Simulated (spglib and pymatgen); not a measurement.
Space group P-62m (No. 189); a = 7.7512 Å, b = 7.7512 Å, c = 4.0146 Å, α = 90.00°, β = 90.00°, γ = 120.00°

| atom | site | symmetry | x | y | z |
|---|---|---|---|---|---|
| Ce | 3g | m2m | 0.5865 | 0.5865 | 0.5000 |
| In | 3f | m2m | 0.2514 | 0.2514 | 0.0000 |
| Pt | 1b | -62m | 0.0000 | 0.0000 | 0.5000 |
| Pt | 2c | -6.. | 0.3333 | 0.6667 | 0.0000 |

Question: List the strongest reflections for Cu Kα radiation (λ = 1.54184 Å).

Answer: Simulated powder pattern, Cu Kα, λ = 1.54184 Å (kinematic, ideal powder, no thermal factors, no anomalous dispersion; the 30 strongest lines at most, above 1 %, up to 2θ = 90°):

| 2θ (°) | I/Imax (%) | hkl |
|---|---|---|
| 22.95 | 21 | (1 1 -2 0) |
| 25.86 | 11 | (1 0 -1 1) |
| 26.56 | 3.6 | (2 0 -2 0) |
| 32.10 | 65 | (1 1 -2 1) |
| 34.84 | 100 | (2 0 -2 1) |
| 35.38 | 32 | (2 1 -3 0) |
| 40.31 | 42 | (3 0 -3 0) |
| 42.13 | 43 | (2 1 -3 1) |
| 45.17 | 25 | (0002) |
| 46.89 | 11 | (2 2 -4 0) |
| 48.92 | 7.0 | (3 1 -4 0) |
| 51.25 | 5.3 | (1 1 -2 2) |
| 54.31 | 10 | (3 1 -4 1) |
| 58.64 | 15 | (2 1 -3 2) |
| 62.12 | 24 | (3 0 -3 2) |
| 63.51 | 12 | (4 1 -5 0) |
| 64.85 | 32 | (3 2 -5 1) |
| 67.14 | 7.4 | (2 2 -4 2) |
| 68.14 | 7.2 | (4 1 -5 1) |
| 68.77 | 5.0 | (3 1 -4 2) |
| 70.09 | 2.6 | (5 0 -5 0) |
| 73.27 | 3.5 | (3 3 -6 0) |
| 74.53 | 8.6 | (5 0 -5 1) |
| 75.10 | 5.5 | (1 1 -2 3) |
| 76.66 | 10 | (2 0 -2 3) |
| 79.18 | 6.0 | (4 2 -6 1) |
| 81.28 | 6.5 | (2 1 -3 3) |
| 81.31 | 12 | (4 1 -5 2) |
| 83.77 | 7.5 | (5 1 -6 1) |
| 87.39 | 3.0 | (5 0 -5 2) |

Structure: Materials Project mp-640922, relaxed with DFT. Worked out with spglib and pymatgen to 0.01 Å.
